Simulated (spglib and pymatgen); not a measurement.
## V₃Co in Pm-3n

Space group Pm-3n (No. 223); a = b = c = 4.6205 Å, α = β = γ = 90.00°

```json
[
 {"atom": "V", "site": "6c", "symmetry": "-4m.2", "x": "0.0000", "y": "0.5000", "z": "0.2500"},
 {"atom": "Co", "site": "2a", "symmetry": "m-3.", "x": "0.0000", "y": "0.0000", "z": "0.0000"}
]
```

Task: Decompose the zone-centre vibrations into irreducible representations and say which are IR or Raman active.

Result: Point group m-3m, 8 atoms in the primitive cell, 24 modes. Γ = A2g + Eg + T1g + T2g + 3T1u + 2T2u. Acoustic: T1u. IR active: 2T1u. Raman active: Eg + T2g. Silent: A2g + T1g + 2T2u. (Labels as in phonopy's character tables, standard setting.)

The structure is the DFT-relaxed one (GGA, GGA+U or r2SCAN) of Materials Project entry mp-1585. By spglib and pymatgen, symprec 0.01 Å.
